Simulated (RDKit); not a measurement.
Job for RDKit: MMFF94 on C4H8 (SMILES CC1CC1).

```python
from rdkit import Chem
from rdkit.Chem import AllChem, rdDetermineBonds

blocks = [
'''12

C    -1.36779066    0.54631949    0.09206463
C    -0.05453255   -0.04318990    0.53997034
C     1.22193986    0.33972378   -0.15445313
C     0.65648674   -1.04751264   -0.32256879
H    -1.38034198    0.68498553   -0.99159431
H    -1.54390232    1.52125606    0.55317876
H    -2.20550069   -0.10519491    0.35266031
H     0.02559523   -0.20528678    1.60918570
H     2.11998532    0.45740395    0.43689184
H     1.15038172    1.01852839   -0.99479167
H     0.20660267   -1.29648718   -1.27529639
H     1.17107666   -1.87054581    0.15475274
''',
]
mol = None
for b in blocks:
    f = Chem.MolFromXYZBlock(b)
    rdDetermineBonds.DetermineBonds(f, charge=0)
    mol = f if mol is None else Chem.CombineMols(mol, f)
Chem.SanitizeMol(mol)
print(Chem.MolToSmiles(Chem.RemoveHs(mol)))
ff = AllChem.MMFFGetMoleculeForceField(mol, AllChem.MMFFGetMoleculeProperties(mol), nonBondedThresh=100.0, ignoreInterfragInteractions=False)
e = ff.CalcEnergy()
print(f'MMFF94 energy {e:.6f} kcal/mol')
```

Program output:

```
CC1CC1
MMFF94 energy 17.604054 kcal/mol
```

The run finished.

Cost: roughly 0.020 core-seconds.
